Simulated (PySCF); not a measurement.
Gas-phase reaction: 3 C4H2 + 5 H2 = 4 C3H4 (allene)

Computed with PySCF (xtb for GFN2) and rigid-rotor harmonic-oscillator thermochemistry at 1 bar. Table values come from the NASA 1993 polynomials. After a fit of one offset per element over all species, the range-separated, M06-2X, PBE0/def2-QZVP and CCSD(T)/def2-TZVPP enthalpies, where run, lie to one side of the table for C4H2 (+23 kJ/mol): a fault of the table's entry, another state or a shared error of the levels is possible; this was not checked at source. † marks an energy on the PBE0/def2-TZVP geometry and frequencies; other levels use their own. MP2 freezes the core. 6-31G* has spherical d functions here. All species are closed-shell singlets. B3LYP is the form with VWN-RPA correlation. MP2 isn't extrapolated to the basis-set limit; its ΔH°(298 K) is -565.4 kJ in def2-SVP and -550.2 kJ in def2-TZVPP. The harmonic model lacks anharmonicity and excited electronic states, which grow with temperature; levels with a mode under 35 cm⁻¹ are left out. The table's entry may be an old estimate for C4H2 (not checked at source).

```tsv
level	ΔH°(298 K), kJ	minus table	ΔG°(1600 K), kJ
table	-586.3	-	207.2
B3LYP/6-31G*	-696.5	-110.2	71.3
B3LYP/def2-TZVP†	-645.7	-59.4	132.6
BLYP/def2-TZVP†	-578.4	7.9	200.0
GFN2-xTB	-662.7	-76.4	148.7
HF/6-31G*	-710.9	-124.6	44.7
M06-2X/def2-TZVP†	-646.9	-60.6	131.4
MP2/def2-TZVPP†	-550.2	36.1	228.1
PBE0/def2-TZVP	-738.8	-152.5	39.5
r2SCAN/def2-TZVP†	-685.7	-99.4	92.6
ωB97M-V/def2-TZVP†	-692.8	-106.5	85.5
ωB97X-V/def2-TZVP†	-724.4	-138.1	54.0
```
